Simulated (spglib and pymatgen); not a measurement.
**Nd(BC)$_{2}$ in P4/mbm**

```cif
data_C4B4Nd2
_chemical_formula_sum 'Nd2 B4 C4'
_space_group_name_H-M_alt 'P4/mbm'
_space_group_IT_number 127
_space_group_name_Hall '-P 4 2ab'
_cell_length_a 5.37861
_cell_length_b 5.37861
_cell_length_c 3.83327
_cell_angle_alpha 90.000
_cell_angle_beta 90.000
_cell_angle_gamma 90.000
loop_
_atom_site_label
_atom_site_type_symbol
_atom_site_symmetry_multiplicity
_atom_site_Wyckoff_symbol
_atom_site_fract_x
_atom_site_fract_y
_atom_site_fract_z
_atom_site_occupancy
Nd1 Nd 2 a 0.00000 0.00000 0.00000 1
B1 B 4 h 0.13759 0.36241 0.50000 1
C1 C 4 h 0.33892 0.16108 0.50000 1
```

Question: Decompose the zone-centre vibrations into irreducible representations and say which are IR or Raman active.

Answer: Point group 4/mmm, 10 atoms in the primitive cell, 30 modes. Γ = 2A1g + 2A2g + 2B1g + 2B2g + 2Eg + A1u + 3A2u + 2B1u + 6Eu. Acoustic: A2u + Eu. IR active: 2A2u + 5Eu. Raman active: 2A1g + 2B1g + 2B2g + 2Eg. Silent: 2A2g + A1u + 2B1u. (Labels as in phonopy's character tables, standard setting.)

Coordinates from mp-5765 of the Materials Project (computed, not measured). By spglib and pymatgen, symprec 0.01 Å.
